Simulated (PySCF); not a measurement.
Al(F)2(NMe2) (C₂H₆AlF₂N), SMILES C[N](C)[Al]([F])[F].

Geometry: B3LYP-D3(BJ)/def2-SVP. The structure was generated by enumeration; whether it is a known compound was not checked. The values are those of a single conformer.

Computed with PBE/def2-TZVP (PySCF).

Symmetry labels are those of the subgroup C2v that the program uses (full group C2v).

Question: List the valence orbital energies around the gap with their symmetry. (An estimate is asked for; the answer gives what the named calculation found.)

Answer: 
| orbital | symmetry | energy (eV) |
|---|---|---|
| HOMO−7 | B1 | -9.76 |
| HOMO−6 | A1 | -9.64 |
| HOMO−5 | A2 | -9.59 |
| HOMO−4 | A2 | -9.42 |
| HOMO−3 | B2 | -9.32 |
| HOMO−2 | B2 | -9.01 |
| HOMO−1 | A1 | -8.46 |
| HOMO | B1 | -5.52 |
| LUMO | A1 | -1.55 |
| LUMO+1 | B1 | -0.39 |
| LUMO+2 | A1 | 0.47 |
| LUMO+3 | B2 | 0.82 |
